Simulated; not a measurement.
# Is TiAlGe in the AlB2 type a stable metal?, part 2 of 3

Question: is the lattice of TiAlGe in the AlB2 type stable, and if so, what are its coupling constant and resistivity?

DFT PBEsol, scalar-relativistic, plane waves, PAW; PAW set soft_1.

So far. Step 2 (Relaxing cell and atoms): The largest force is now zero by symmetry and the largest stress component 0.0080 GPa. Step 3 (Relaxation): The largest force is now zero by symmetry and the largest stress component 3.1e-4 GPa. The relaxed cell has a = 4.471, c = 2.703 Å (conventional setting).

The structure was built from a prototype and need not be the compound's stable phase.

## (4) Relaxing tightly for phonons

No force is left; the cell is relaxed once more with another smearing and tight thresholds.

Contents of input.yaml:

```yaml
crystal:
  lattice:
    - [4.4706735265, 0.0, 0.0]
    - [-2.2353367632, 3.871716846, 0.0]
    - [0.0, 0.0, 2.7033037178]
  atoms:
    - { symbol: Ti, position: [0.0, 0.0, 0.0] }
    - { symbol: Al, position: [0.3333333333, 0.6666666667, 0.5] }
    - { symbol: Ge, position: [0.6666666667, 0.3333333333, 0.5] }
kpoints:
  mp_grid: { grid: [9, 9, 12] }
hamiltonian:
  xc: pbesol
  pseudopotentials: { kind: paw, paw: { folder: soft_1 }, xc_functional: pbe }
scf:
  occupations: { method: methfessel_paxton, width: 0.2 }
output:
  forces: true
  stress: true
  eigenvalues: true
relax:
  adjacent_minimum: "off"
  f_tol: 0.001
  max_steps: 60
  cell: { stress_tol: 0.01 }
```

Launch:

```
$ dft run input.yaml --threads 4 --pin off --max-ram 12288MiB --backend cpu --events-out ev --progress --plain --runs-dir out
```

Numbers of over 12 decimals in the logs are rounded to 6 here.

The log of the run:

```text
[the first part of the log is left out]
  E_paw        = -3447.450071  (= ΣΔE_a)
  E_vpaw       = -469.957163  (= ΣTr[D̂ρ^β])
  E_aug_tail   = -0.000076  (compensation charges beyond the density's cutoff)
  E_ewald      = -2605.536149
  E_core_change = 1.076461  (= ΣΔE_core)
  E_smearing   = -0.005368  (= −TS)
  E_closure    = 0.000000  (closes the sum)
  Σ components = -7252.675723   (vs F -7252.675723, Δ=0.00e0)
[...]
--- Stress (GPa, compression-positive) ---
       -0.000354       0.000000       0.000000
        0.000000      -0.000354      -0.000000
        0.000000      -0.000000       0.001287
  P = ⅓ Tr σ = 0.0002 GPa (0.002 kbar)
--- Band table (eV; the first three rows and the last of 84) ---
[...]
--- Relaxed structure (5 steps of the walk, 5 accepted, 1 SCFs on fresh bases) ---
[...]
cell:  # Å, volume = 46.7144 Å³
    - [4.455619, -2.8770473179022418e-11, 0.0]
    - [-2.227810, 3.858680, 0.0]
    - [0.0, 0.0, 2.717088]
  atoms:
    - { symbol: Ti, position: [0, 0, 0.0] }
    - { symbol: Al, position: [0.333333, 0.666667, 0.500000] }
    - { symbol: Ge, position: [0.666667, 0.333333, 0.500000] }
```

Elapsed: 14 s, on 4 threads of Arm Neoverse V1, shared host; peak memory 0.44 GiB.

Relaxation path:

```tsv
step	energy less that of the first step (eV)	largest force component (eV/Å)	pressure (GPa)	volume (Å³)
1	0.0000	0.0000	-0.10	46.79
2	-0.0010	0.0000	-0.06	46.75
3	-0.0011	0.0000	0.04	46.70
4	-0.0011	0.0000	-0.02	46.72
5	-0.0011	0.0000	0.00	46.71
6	-0.0011	0.0000	0.00	46.71
```

The log counts 1 steps on a newly chosen plane-wave basis, not all of them marked here; energy and pressure can jump at such steps.

```tsv
conventional cell, symmetrised	before	after	change
a (Å)	4.471	4.456	-0.3 %
b (Å)	4.471	4.456	-0.3 %
c (Å)	2.703	2.717	+0.5 %
volume (Å³/atom)	15.60	15.57	-0.2 %
```

The relaxed structure:

```
Ti Al Ge
1.0
     4.45562    0.00000    0.00000
    -2.22781    3.85868    0.00000
     0.00000    0.00000    2.71709
Ti Al Ge
1 1 1
Direct
  0.00000 0.00000 0.00000
  0.33333 0.66667 0.50000
  0.66667 0.33333 0.50000
```

Numbers from this step:

```yaml
pressure: 1.93e-4 GPa
volume_per_atom: 15.57 Å³/atom
```

The largest force is now zero by symmetry and the largest stress component 0.0013 GPa, small enough for phonons.

## (5) Phonons by linear response: q 2×2×2, k 4×4×6

Couplings are defined for a stable lattice alone, so phonons come first.

Contents of input.yaml:

```yaml
crystal:
  lattice:
    - [4.4556194309, 0.0, 0.0]
    - [-2.2278097154, 3.8586796168, 0.0]
    - [0.0, 0.0, 2.7170876516]
  atoms:
    - { symbol: Ti, position: [0.0, 0.0, 0.0] }
    - { symbol: Al, position: [0.3333333333, 0.6666666667, 0.5] }
    - { symbol: Ge, position: [0.6666666667, 0.3333333333, 0.5] }
kpoints:
  mp_grid: { grid: [4, 4, 6] }
hamiltonian:
  xc: pbesol
  pseudopotentials: { kind: paw, paw: { folder: soft_1 }, xc_functional: pbe }
scf:
  occupations: { method: methfessel_paxton, width: 0.2 }
output:
  eigenvalues: true
phonons:
  method: dfpt
  qmesh: [2, 2, 2]
  temperatures: { t_max: 1000, t_step: 50 }
  qpath:
    path:
      - [[0.0, 0.0, 0.0], [0.5, 0.0, 0.0], [0.33333333, 0.33333333, 0.0], [0.0, 0.0, 0.0], [0.0, 0.0, 0.5], [0.5, 0.0, 0.5], [0.33333333, 0.33333333, 0.5], [0.0, 0.0, 0.5]]
      - [[0.5, 0.0, 0.5], [0.5, 0.0, 0.0]]
      - [[0.33333333, 0.33333333, 0.5], [0.33333333, 0.33333333, 0.0]]
    npoints: 10
```

The log of the run:

```text
[...]
Crystal: 3 atoms, lattice volume = 46.714 Å³
Basis set: ecut = 420 eV, 939 PW (Γ), exchange–correlation on 60×60×40 points (8 copies of the dense FFT grid, shifted against one another)
Bands: 19, of which v1, the nominal top of the filled ones, is band 15 counted from 1 (14 counted from 0)
Symmetry: 12 space group operations
k-points: 16 of 96 (time reversal used)
[...]
SCF iter   1: F=—  HF=-7253.670537 eV  |F-HF|=—  |Δ(HF+E_count)|=         —  Δρ=6.26e-2  dr2=4.56e0  ethr=3.10e-3  ⟨swp⟩=4.4  Hψ=1249  notcnv=0
[...]
SCF iter  10: F=-7252.674694 eV  HF=-7252.674694 eV  |F-HF|=5.46e-12  |Δ(HF+E_count)|=  5.09e-11  S|Δr|=    0.00e0  Δρ=1.14e-7  dr2=3.00e-12  ethr=1.00e-12  ⟨swp⟩=5.0  Hψ=1179  notcnv=0
SCF 1 converged in 10 iterations: F = -7252.674694 eV  dr2 = 3.00e-12
[...]
phonons: the bands overlap, so this run is a metal and interpolates without the dipole-dipole term. If the crystal is really an insulator or semiconductor, its LO-TO splitting is missing
NSCF: frozen V_eff on 16 k-points
[...]
DFPT response loops at q = (0, 0, 0) (fractional): preconditioner auto → Kerker (q_TF=auto, 2.520 Å⁻¹) (partly filled bands, converged f_vac=0.000); β = 1.00, the filter's whole step (`scf.mixing.beta` (0.50) is not read by the response loops under this deck's `scf.mixing.preconditioner`; to damp them name `kerker` or `kerker_dos`, under which they read `scf.mixing.beta`, and type it under 1.00, their step now; both keys bind the ground state too); Broyden in place of MSR1
[...]
SCF converged after 10 iterations
Stability not checked: this state was not tested for a lower state beside it, because cold or Methfessel-Paxton smearing, or corrected tetrahedra, fill the levels in a way that the test cannot read (fill_not_monotonic; see scf.lower_state_search)
Free energy (F): -7252.674694 eV
[...]
Internal energy: -7252.672253 eV  (E = F + TS)
E sigma→0 (E₀):  -7252.674084 eV
Entropy (-TS):   -0.002441 eV (-0.814 meV/atom)
Fermi energy:    12.620838 eV
[...]
--- Band table (eV; the first three rows and the last of 16) ---
  k-point 0: bands = [... 11 lower, 8.4042, 9.3606, 11.1965, 12.5986, 12.5986, 14.9505, 14.9505, 16.1220]
  k-point 1: bands = [... 11 lower, 8.9052, 9.8823, 11.5786, 12.0733, 12.0733, 15.4834, 15.4834, 15.4867]
  k-point 2: bands = [... 11 lower, 10.2655, 10.2655, 11.3687, 11.3687, 11.5714, 14.8268, 14.8268, 15.1485]
  k-point 15: bands = [... 11 lower, 8.0394, 9.9074, 10.0018, 12.9417, 13.1442, 13.7171, 14.7600, 15.0398]
--- Phonons (Γ-DFPT): 6 representative perturbations + reference (Σ response iterations 18) ---
  ASR residual: 3.907e-5 → 0.000e0 eV/Å²; symmetrization residual: 4.142e-6 eV/Å²
  ASR residual per site (eV/Å²): 2.70e-5 1.34e-5 3.91e-5
  Γ frequencies (cm⁻¹): 0.00 0.00 0.00 70.15 156.62 156.62 186.28 288.41 288.41
--- Phonons (arbitrary-q DFPT): 4 irreducible q on the 2×2×2 mesh ---
  q = [0.0000, 0.0000, 0.0000] (star 1, of the zone-centre solve; hermiticity 1.24e-6, symmetrization 1.82e-10): -0.00 -0.00 -0.00 70.15 156.62 156.62 186.28 288.41 288.41
  q = [0.0000, 0.0000, -0.5000] (star 1, 6 solved perturbations in 132 linear systems a pass and spin channel, the states on 28 of 96 k-point pairs; hermiticity 2.35e-7, symmetrization 5.86e-9): 118.71 118.71 158.15 224.32 224.32 294.76 301.80 301.80 322.24
  q = [0.0000, -0.5000, 0.0000] (star 3, 9 solved perturbations on 28 of 96 k-point pairs; hermiticity 1.24e-6, symmetrization 2.39e-10): 71.32 72.71 98.14 151.20 158.02 171.55 185.21 304.69 315.77
[...]
sum rule: each row above includes the acoustic sum rule's correction from the zone centre's row sums; it moved no ω² by more than (0.39 cm⁻¹)²
  mesh force constants: q→R imaginary residual 3.00e-17; ASR residual 3.907e-5 → 0.000e0 eV/Å²; symmetrization residual 7.994e-15 eV/Å²
  interpolated dispersion: 93 rows × 9 modes
  density of states and harmonic sums: on the 16×16×24 q-mesh, interpolated from the force constants of a 2×2×2 supercell (no non-analytic term)
  largest difference from the sums on the solved wave vectors: F 5.51e-2 eV, S 8.45e-5 and C_V 2.94e-5 eV/K
  zero-point energy: 0.106506 eV/cell   skipped modes (ω ≤ 0): 20, of them read as no rigid motion or as one in doubt: 17 (3.320e-2 modes/cell left out, lowest -24.77 cm⁻¹)   left out of the sums: 3.74e-3 of the cell's modes: C_V's classical limit lies that fraction below 3 k_B per atom; for a crystal, a wire or a layer, F and S can be off by more, and a phonons.interpolated_qmesh denser along its periods is the remedy for the sampling
```

Wall time 24 s (4 threads); peak memory 0.5 GiB; 90 s of CPU time.

This step gave:

```yaml
zero_point_energy: 0.1065 eV/cell
share_of_imaginary_modes_in_the_plain_interpolation_between_solved_wavevectors: 0.0034
highest_frequency_solved_or_plainly_interpolated: 332.6 cm⁻¹
```

Solved on the 2×2×2 mesh alone; all other wavevectors are interpolated. The phonon branches at the labelled points (cm⁻¹):

```tsv
point	branch 1	branch 2	branch 3	branch 4	branch 5	branch 6	branch 7	branch 8	branch 9
Γ	0	0	0	70	157	157	186	288	288
halfway	-20	58	110	113	144	162	187	298	302
M	71	73	98	151	158	172	185	305	316
halfway	73	94	97	155	157	175	185	301	316
K	75	100	128	128	160	184	188	298	317
halfway	-10	62	123	126	147	157	187	299	305
Γ	0	0	0	70	157	157	186	288	288
halfway	92	92	120	189	189	210	263	296	296
A	119	119	158	224	224	295	302	302	322
halfway	113	130	143	200	203	275	301	302	330
L	56	107	163	172	202	253	300	302	333
halfway	64	107	142	167	218	250	289	312	331
H	76	106	113	171	226	247	284	316	330
halfway	112	122	148	178	213	270	296	306	330
A	119	119	158	224	224	295	302	302	322
jump to L	56	107	163	172	202	253	300	302	333
halfway	56	103	129	160	168	220	276	302	310
M	71	73	98	151	158	172	185	305	316
jump to H	76	106	113	171	226	247	284	316	330
halfway	59	99	103	174	188	218	272	292	316
K	75	100	128	128	160	184	188	298	317
```

The phonon branches as a text plot (rows in cm⁻¹):

```
    325 |                       *******************      **
    310 |   **********         *       ********   ***************
    295 |****   ************************    **********      *****
    281 |                    * *  **    ****  *     *    ***
    266 |                   * *     *       **
    251 |                            *******     **  *   *   *
    236 |                    *                     *  *   **
    221 |                  *   ****     ***** ***   *    ** * *
    206 |                 * ***   ******     **  *   * *   *****
    191 |*****************  *       *             **  ***      **
    177 |     ***  *       *         **  **  *   *      ********
    162 |******************     **   ****  **  **********     * *
    147 | ** *** * ****       **  ***        **       ***      *
    132 |   *     ****     * *    **    *  *  **    *           *
    117 |    *   **  *      * *******    ** *****    *   *     **
    102 |  *  ****        *  *       ********    ****************
     87 | **    * *   **   **                          *
     73 |**  ********   ***          *  ****          ******    *
     58 |  ***       * *   *          **         *****      ****
     43 | *           *  **
     28 |*          *  * *
     13 |*  *
     -2 |*              *
    -17 | **         ***
         Γ    M   K     Γ       A     L  H     A|L     M|H      K
```

Lowest modes at the softest wavevector of the mesh. The modes at q = (0.000, 0.500, 0.500) (shares of kinetic energy by element, %):

```tsv
mode	frequency (cm⁻¹)	Ti %	Al %	Ge %
1	56.5	46	9	46
2	107.4	0	20	80
3	162.8	1	6	93
4	171.9	100	0	0
5	202.1	31	16	53
6	253.0	94	6	0
```

Displacements in mode 1 (56.5 cm⁻¹), the largest set to 1, in the home cell:
```
Ti1 0.00 1.00 0.00
Al2 0.00 0.00 0.57
Ge3 0.00 0.00 0.81
```

Displacements in mode 2 (107.4 cm⁻¹), the largest set to 1, in the home cell:
```
Ti1  0.00  0.00  0.00
Al2 -0.81  0.00  0.00
Ge3 -1.00  0.00  0.00
```

The modes has structure finer than the step of the table below, so its rows give means over 10 cm⁻¹, whole bins alone (the curve runs from -34.1 to 352 cm⁻¹). Peaks (cm⁻¹: height): Al 300.9: 0.101; Ge 70.3: 0.0257, 106.7: 0.0370, 160.1: 0.0392, 300.9: 0.0128; Ti 60.6: 0.00993, 162.6: 0.0210, 189.3: 0.0242, 203.8: 0.0242, 247.5: 0.0154, 300.9: 0.00592.

Phonopy on the run's constants, 15x15x21 mesh, Gaussian sigma 2.8 cm⁻¹. Modes against wavenumber; means over each step; values in 1/cm⁻¹/cell:

```tsv
wavenumber (cm⁻¹)	Al	Ge	Ti
-20	1.8e-4	4.7e-4	3.9e-4
-10	3.0e-4	7.5e-4	6.2e-4
0	3.7e-5	1.0e-4	7.7e-5
10	1.8e-4	4.5e-4	3.7e-4
20	2.2e-4	5.7e-4	4.8e-4
30	5.2e-4	0.00146	0.00110
40	7.0e-4	0.00226	0.00155
50	0.00113	0.00597	0.00312
60	0.00225	0.0205	0.00921
70	0.00198	0.0233	0.00795
80	0.00223	0.0134	0.00663
90	0.00315	0.0141	0.00617
100	0.00592	0.0245	0.00613
110	0.00737	0.0275	0.00719
120	0.00457	0.0132	0.00956
130	0.00474	0.0119	0.0104
140	0.00664	0.0154	0.0133
150	0.00655	0.0213	0.0149
160	0.00637	0.0352	0.0195
170	0.00366	0.0198	0.0189
180	0.00273	0.00500	0.0184
190	0.00640	0.00412	0.0228
200	0.00491	0.00477	0.0194
210	0.00372	0.00409	0.0191
220	0.00393	0.00199	0.0128
230	0.00250	3.1e-4	0.0103
240	0.00353	1.4e-4	0.00993
250	0.00354	1.5e-4	0.0142
260	0.00338	1.4e-4	0.00815
270	0.00391	1.3e-4	0.00573
280	0.00551	2.1e-4	0.00351
290	0.0306	0.00283	0.00329
300	0.0854	0.0109	0.00506
310	0.0495	0.00980	0.00401
320	0.0210	0.00316	0.00293
330	0.0102	2.0e-4	0.00261
340	4.3e-4	7.2e-6	1.2e-4
```

No LO-TO term; unit eigenvectors of the mass-weighted matrix. The modes at Γ (shares of kinetic energy by element, %):

```tsv
mode	frequency (cm⁻¹)	symmetry	Ti %	Al %	Ge %
1	0.0	unnamed	32	18	49
2	0.0	unnamed	32	18	49
3	0.0	unnamed	32	18	49
4	70.2	A2''	34	15	51
5	156.6	E'	65	2	34
6	156.6	E'	65	2	34
7	186.3	A2''	33	67	0
8	288.4	E'	3	80	17
9	288.4	E'	3	80	17
```

Displacements in mode 4 (70.2 cm⁻¹), the largest set to 1:
```
Ti1  0.00  0.00 -1.00
Al2  0.00  0.00 -0.88
Ge3  0.00  0.00  0.99
```

Displacements in mode 8 (288.4 cm⁻¹), the largest set to 1:
```
Ti1  0.00 -0.14  0.00
Al2  0.00  1.00  0.00
Ge3  0.00 -0.28  0.00
```

Among the solved wavevectors the lowest mode, translations apart, is 56.5 cm⁻¹, so these are real on this k mesh.

## (6) Coupling and resistivity: q 2×2×2, k 4×4×6, scattering 8×8×12

The cheapest meshes give a first estimate and the cost of a run.

Edit input.yaml of step 5 so:

```diff
@@ -28 +28,6 @@
     npoints: 10
+  electrical_resistivity:
+    mesh: [8, 8, 12]
+    temperatures: [20.0, 50.0, 77.0, 100.0, 150.0, 200.0, 300.0, 400.0, 600.0, 800.0]
+  superconductivity: { mesh: [8, 8, 12], eliashberg_equations: false }
+  electron_occupations: "off"
```

The log of the run:

```text
[the first part of the log is left out]
  E_hartree    = 1445.837842
  E_xc         = -225.512216
  E_vxc        = -241.855010  (∫ρ·V_xc dr)
  E_paw        = -3447.522740  (= ΣΔE_a)
  E_vpaw       = -470.059917  (= ΣTr[D̂ρ^β])
  E_aug_tail   = -0.000076  (compensation charges beyond the density's cutoff)
  E_ewald      = -2605.536149
  E_core_change = 1.076461  (= ΣΔE_core)
  E_smearing   = -0.002441  (= −TS)
  E_closure    = -0.000000  (closes the sum)
  Σ components = -7252.674694   (vs F -7252.674694, Δ=0.00e0)
--- Band table (eV; the first three rows and the last of 16) ---
  k-point 0: bands = ["-43.9959", "-20.4209", "-20.4209", "-19.9963", "-12.3678", "-12.2010", "-12.2010", "-12.1960", "-12.1960", "0.2046", "8.4042", "8.4042", "9.3606", "11.1965", "12.5986", "12.5986", "14.9505", "14.9505", "16.1220"]
  k-point 1: bands = ["-43.9735", "-20.4002", "-20.4002", "-20.1665", "-12.3162", "-12.2159", "-12.2159", "-12.1992", "-12.1992", "0.7678", "8.9052", "8.9052", "9.8823", "11.5786", "12.0733", "12.0733", "15.4834", "15.4834", "15.4867"]
  k-point 2: bands = ["-43.9284", "-20.4973", "-20.3585", "-20.3585", "-12.2551", "-12.2551", "-12.2131", "-12.1956", "-12.1956", "2.4117", "9.1257", "10.2655", "10.2655", "11.3687", "11.3687", "11.5714", "14.8268", "14.8268", "15.1485"]
  k-point 15: bands = ["-43.9055", "-20.6564", "-20.3424", "-20.3403", "-12.2762", "-12.2738", "-12.1926", "-12.1911", "-12.1608", "4.9898", "7.7252", "8.0394", "9.9074", "10.0018", "12.9417", "13.1442", "13.7171", "14.7600", "15.0398"]
--- Phonons (Γ-DFPT): 6 representative perturbations + reference (Σ response iterations 24) ---
  ASR residual: 4.843e-5 → 0.000e0 eV/Å²; symmetrization residual: 3.077e-7 eV/Å²
  ASR residual per site (eV/Å²): 2.03e-5 1.15e-5 4.84e-5
  Γ frequencies (cm⁻¹): 0.00 0.00 0.00 70.15 156.62 156.62 186.28 288.41 288.41
--- Phonons (arbitrary-q DFPT): 4 irreducible q on the 2×2×2 mesh ---
  q = [0.0000, 0.0000, 0.0000] (star 1, of the zone-centre solve; hermiticity 9.25e-8, symmetrization 1.82e-10): -0.00 -0.00 -0.00 70.15 156.62 156.62 186.28 288.41 288.41
  q = [0.0000, 0.0000, -0.5000] (star 1, 6 solved perturbations in 132 linear systems a pass and spin channel, the states on 28 of 96 k-point pairs; hermiticity 1.54e-8, symmetrization 8.04e-10): 118.71 118.71 158.15 224.32 224.32 294.76 301.80 301.80 322.24
  q = [0.0000, -0.5000, 0.0000] (star 3, 9 solved perturbations on 28 of 96 k-point pairs; hermiticity 3.55e-8, symmetrization 2.39e-10): 71.32 72.70 98.14 151.20 158.02 171.54 185.21 304.69 315.77
  q = [0.0000, -0.5000, -0.5000] (star 3, 9 solved perturbations on 28 of 96 k-point pairs; hermiticity 4.80e-8, symmetrization 5.23e-10): 56.53 107.37 162.80 171.86 202.10 253.00 300.49 302.21 332.56
  sum rule: each row above includes the acoustic sum rule's correction from the zone centre's row sums; it moved no ω² by more than (0.43 cm⁻¹)²
  mesh force constants: q→R imaginary residual 3.00e-17; ASR residual 4.843e-5 → 0.000e0 eV/Å²; symmetrization residual 9.770e-15 eV/Å²
  interpolated dispersion: 93 rows × 9 modes
  density of states and harmonic sums: on the 16×16×24 q-mesh, interpolated from the force constants of a 2×2×2 supercell (no non-analytic term)
  largest difference from the sums on the solved wave vectors: F 5.51e-2 eV, S 8.45e-5 and C_V 2.94e-5 eV/K
  zero-point energy: 0.106506 eV/cell   skipped modes (ω ≤ 0): 20, of them read as no rigid motion or as one in doubt: 17 (3.320e-2 modes/cell left out, lowest -24.77 cm⁻¹)   left out of the sums: 3.74e-3 of the cell's modes: C_V's classical limit lies that fraction below 3 k_B per atom; for a crystal, a wire or a layer, F and S can be off by more, and a phonons.interpolated_qmesh denser along its periods is the remedy for the sampling
Error: electrical resistivity: the mode of lowest frequency at the wavevector [0.1250, 0.1250, 0.0000] is imaginary, -24.77 cm⁻¹ (written negative): every mode at the wavevectors of the force constants' own supercell is real, and this one is interpolated between them; take force constants of more repeats (phonons.supercell, under dfpt phonons.qmesh), or, with a block electrical_resistivity or superconductivity, name a file of force constants under which the crystal is stable (phonons.electron_phonon_force_constants)
The harmonic force constants that this run solved are whole in <dir>
```

Run time: 30 s. Hardware: 4 threads; peak memory 0.51 GiB.

The run ended with an error.

The program's message: “electrical resistivity: the mode of lowest frequency at the wavevector [0.1250, 0.1250, 0.0000] is imaginary, -24.77 cm⁻¹ (written negative): every mode at the wavevectors of the force constants' own …”

The run stops because a mode is imaginary on the scattering mesh, where no scattering rate is defined; denser k meshes, other smearings and, between solved wavevectors, finer q meshes show whether the instability is real.

(Continued in part 3 of 3.)

[Logs are printed without paths, hosts, clocks, repeated set-up lines and the standing remarks that a program may print on its own settings, such as how far it seeks lower states.]

[Hosts, paths, dates, database ids (printed as entryN), source tags and the programs' standing remarks are cut or masked in the printed files.]
